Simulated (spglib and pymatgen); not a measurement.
Space group P-42₁m (No. 113); a = b = 11.222 Å, c = 3.929 Å, α = β = γ = 90.00°

| atom | site | symmetry | x | y | z |
|---|---|---|---|---|---|
| Nb | 4e | ..m | 0.1242 | 0.6242 | 0.2958 |
| Cl | 4e | ..m | 0.1027 | 0.3973 | 0.2369 |
| Cl | 8f | 1 | 0.1731 | 0.1037 | 0.7537 |
| O | 4e | ..m | 0.3874 | 0.1126 | 0.2475 |

The cell is strained by -2 % along [010]; perpendicular directions and fractional coordinates are kept.

Question: What space group results, and how do the sites split?

Answer: Orthorhombic, point group 222 (order 4, from 8), Pearson symbol oP20. Sites in one of the equivalent settings:

Space group P2₁2₁2 (No. 18); a = 10.997 Å, b = 11.222 Å, c = 3.929 Å, α = β = γ = 90.00°

```csv
atom,site,symmetry,x,y,z
Nb,4c,1,0.1242,0.3758,0.2958
Cl,4c,1,0.1027,0.6027,0.2369
Cl,4c,1,0.1037,0.1731,0.2463
Cl,4c,1,0.3269,0.3963,0.2463
O,4c,1,0.6126,0.1126,0.2475
```

The structure is the DFT-relaxed one (GGA, GGA+U or r2SCAN) of Materials Project entry mp-556422. (spglib and pymatgen; tolerance 0.01 Å.)
